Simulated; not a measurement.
Input and output of a self-consistent single point for KNaCl₂ (R-3m, 4 atoms in the cell) (unnamed code)

Level of theory: HSE06, default PAW files made with PBE (plane waves; the unnamed code).

Input as run:

Input for the unnamed code:
```yaml
# KNaCl2
crystal:
  lattice:
    - [2.125960, 1.227423, 7.081530]
    - [-2.125960, 1.227423, 7.081530]
    - [0.000000, -2.454847, 7.081530]
  atoms:
    - { symbol: K, position: [0.500000, 0.500000, 0.500000] }
    - { symbol: Na, position: [0.000000, 0.000000, 0.000000] }
    - { symbol: Cl, position: [0.740466, 0.740466, 0.740466] }
    - { symbol: Cl, position: [0.259534, 0.259534, 0.259534] }
basis:
  ecutwfc: 420.0 eV
kpoints:
  mp_grid: { grid: [4, 4, 4] }
hamiltonian:
  xc: hse06
  pseudopotentials: { kind: paw }
scf:
  occupations: { method: fixed }
output:
  forces: true
  eigenvalues: true
  stress: true
```

Output, abridged:

```
WARN output.stress: scf.convergence.dr2_threshold = 1e-7 eV (the SCF's general default) is looser than the 4e-10 eV advised for a printed stress (1e-10 eV for …
WARN output.stress: scf.exx.energy_threshold = 1e-6 eV is looser than the 4e-8 eV advised for a stress under a hybrid functional (1e-8 eV for each atom of the …
WARN dft: RAYON_NUM_THREADS=1 ignored (pool sized by the plan → 1); use --threads N
basis.fft_grid_basis auto: the FFT boxes are laid along the combinations [[1, 0, -1], [0, 1, -1], [0, 0, 1]] of the cell's own vectors, 4.252, 4.252 and 7.495 …
Pseudopotentials: kind: paw
Pseudopotential: K, paw, valence charge 9
Pseudopotential: Na, paw, valence charge 9
Pseudopotential: Cl, paw, valence charge 7
davidson cushion auto → on  (no smearing: the cushion is to keep the highest requested band from converging to the state above it …
Crystal: 4 atoms, lattice volume = 110.874 Å³
Basis set: ecut = 420 eV, 2165 PW (Γ), FFT grids on a1−a3, a2−a3, a3, exchange–correlation on 60×60×108 points (8 copies of the dense FFT grid, shifted against one another)
Bands: 20, of which v1, the nominal top of the filled ones, is band 16 counted from 1 (15 counted from 0)
Symmetry: 12 space group operations
Space group: R-3m (ITA 166), of the structure as read, at distance tolerance 4.8e-5 Å
k-points: 13 of 64
PAW frozen core: K, regenerated for the run's functional, and the local potential with it
PAW frozen core: Na, regenerated for the run's functional, and the local potential with it
PAW frozen core: Cl, regenerated for the run's functional, and the local potential with it
Initial density: superposition of atomic densities (neutral atoms: chi_scale 0, normalization atom), corrected by the library's trained network
Initial wavefunctions: pseudopotential atomic-orbital guess
Eigensolver: davidson
Functional: x = pbe(κ = 0.804, μ = 0.2195149727645171), c = pbe(β = 0.06672455060314922), warm-up for x = pbe(κ = 0.804, μ = 0.2195149727645171) + 0.25 (exact − pbe) at short range (hse, ω = 0.20786987370883472 Å⁻¹), c = pbe(β = [...]
   [... inner SCF lines left out ...]
SCF 1 stopped early in 2 iterations: F = -5190.703413 eV  dr2 = 5.33e-5
Functional: x = pbe(κ = 0.804, μ = 0.2195149727645171) + 0.25 (exact − pbe) at short range (hse, ω = 0.20786987370883472 Å⁻¹), c = pbe(β = 0.06672455060314922); HSE06 as pw.x's `hse` composes it (authors' and Libxc's form: `xc: wpbeh`)
Exchange kernel: α = 0.2500, screened, ω = 0.2079 Å⁻¹, Wigner–Seitz truncation, v(0) = 1040.0355 eV·Å³, q-mesh 4×4×4, nearest image of the exchange supercell L = 17.01 Å, pair-density grid 25×25×48, without the augmentation charges, whose exchange [...]
SCF 2 stopped early in 6 iterations: F = -5193.305391 eV  dr2 = 1.91e-7
hybrid outer 1: dexx = +3.902e-3 eV, tail = 9.24e-6 eV
Exchange kernel: α = 0.2500, screened, ω = 0.2079 Å⁻¹, Wigner–Seitz truncation, v(0) = 1040.0355 eV·Å³, q-mesh 4×4×4, nearest image of the exchange supercell L = 17.01 Å, pair-density grid 25×25×48, without the augmentation charges, whose exchange [...]
SCF 3 converged in 4 iterations: F = -5193.305330 eV  dr2 = 1.45e-10
hybrid outer 2: dexx = +1.205e-7 eV, tail = 4.23e-9 eV, Δε = 2.79e-3 eV (about 6.93e-5 eV left of the loop's levels), ΔF = 5.31e-4 eV/Å (tail 2.04e-4)
hybrid SCF converged: 2 outer / 10 inner (+2 warm-up), last move |dexx| = 1.20e-7 eV, tail = 4.23e-9 eV
Stability not checked (fock_operator)
Free energy (F): -5193.305330 eV
Frozen-core exchange: fock
Harris-Foulkes:  -5193.305330 eV  (|F-HF|=2.91e-11)
Internal energy: -5193.305330 eV  (E = F + TS)
E sigma→0 (E₀):  -5193.305330 eV
Fermi energy:    -0.221009 eV
--- Per-component energies (eV) ---
  E_band       = -438.994867
  E_kinetic    = 698.770932
  E_local      = -2435.925452  (includes V_loc(G=0)·N_el)
  E_nonlocal   = 184.384955
  E_hartree    = 851.825244
  E_xc         = -312.657695
  E_vxc        = -366.852348  (∫ρ·V_xc dr)
  E_exx        = -97.812526  (= α·E_x^exact, valence–valence)
  E_paw        = -2345.739991  (= ΣΔE_a)
  E_vpaw       = -27.398769  (= ΣTr[D̂ρ^β])
  E_aug_tail   = 0.000142  (compensation charges beyond the density's cutoff)
  E_ewald      = -1735.753599
  E_core_change = -0.397339  (= ΣΔE_core)
  E_smearing   = -0.000000  (= −TS)
  E_closure    = -0.000000  (closes the sum)
  Σ components = -5193.305330   (vs F -5193.305330, Δ=9.09e-13)
--- Forces (eV/Å), atoms counted from 1 ---
  atom   1  K      0.00000000     0.00000000    -0.00000000
  atom   2  Na    -0.00000000     0.00000000     0.00000000
  atom   3  Cl     0.00000000    -0.00000000     0.05433797
  atom   4  Cl     0.00000000     0.00000000    -0.05433797
  max |Σ_I F_I| component: 2.08e-17 eV/Å
--- Stress (GPa, compression-positive) ---
       -0.467435       0.000000       0.000000
        0.000000      -0.467435       0.000000
        0.000000       0.000000      -0.653807
  P = ⅓ Tr σ = -0.5296 GPa (-5.296 kbar)
  The stress holds the Pulay correction. Without it, at fixed plane waves, as pw.x and ABINIT print it: P = -0.5325 GPa
--- Band table (eV; the first three rows and the last of 13) ---
  k-point 0: bands = ["-52.9856", "-29.6620", "-23.1690", "-23.1464", "-23.1464", "-13.6883", "-13.6447", "-11.7709", "-11.7709", "-11.5958", "-1.6466", "-0.5039", "-0.5039", "-0.2219", "-0.2219", "-0.2210", "6.0299", "8.3852", "9.2288", "10.3126"]
  k-point 1: bands = ["-52.9855", "-29.6559", "-23.1677", "-23.1512", "-23.1474", "-13.6504", "-13.5673", "-11.7908", "-11.7850", "-11.6687", "-1.3894", "-0.9170", "-0.8475", "-0.6090", "-0.3707", "-0.3295", "7.3286", "8.6959", "9.7096", "10.1191"]
  k-point 2: bands = ["-52.9854", "-29.6499", "-23.1664", "-23.1560", "-23.1483", "-13.6018", "-13.4969", "-11.8312", "-11.8105", "-11.7084", "-1.4278", "-1.4177", "-0.8620", "-0.7212", "-0.5593", "-0.4193", "8.2852", "9.0463", "9.4221", "10.3407"]
  k-point 12: bands = ["-52.9856", "-29.6619", "-23.1690", "-23.1464", "-23.1464", "-13.8013", "-13.5179", "-11.7710", "-11.7710", "-11.6130", "-1.2167", "-0.7964", "-0.3868", "-0.3868", "-0.3452", "-0.3452", "7.3391", "7.3961", "8.7820", "10.5293"]
```

The run converged, with 12 iterations in all over 3 SCF loops.

The starting cell comes from a database of computed structures (which also holds hypothetical and non-ambient phases and stackings), without a prior relaxation at this level. Its lattice was rescaled by a random factor within 2.5 % of one. The unnamed code's pressure includes its estimate of the finite-basis (Pulay) stress.

Cost on one core of a shared machine: roughly 40 s.
